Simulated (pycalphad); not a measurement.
All values are pycalphad results on the COST 507 light-alloy database (1999) (1 atm), not direct measurements. The data set is of 1999 and partly superseded. Amounts are mole fractions of atoms. Kinetics are ignored, which matters at the lower temperatures.

Give the equilibrium state of W-11.3Al (at.%) at 2750 K.

BCC_A2, fraction 0.897, with 5.3 Al at.%; LIQUID, fraction 0.103, with 63.5 Al at.%.

Give the equilibrium state of W-11.3Al (at.%) at 750 K.

BCC_A2, fraction 0.915, with 4.9 Al at.%; AL4W, fraction 0.085, with 80.0 Al at.%.

Database names, with the compositions (at.%) that they take in these runs: AL4W: Al 80 W 20. BCC_A2 is bcc.
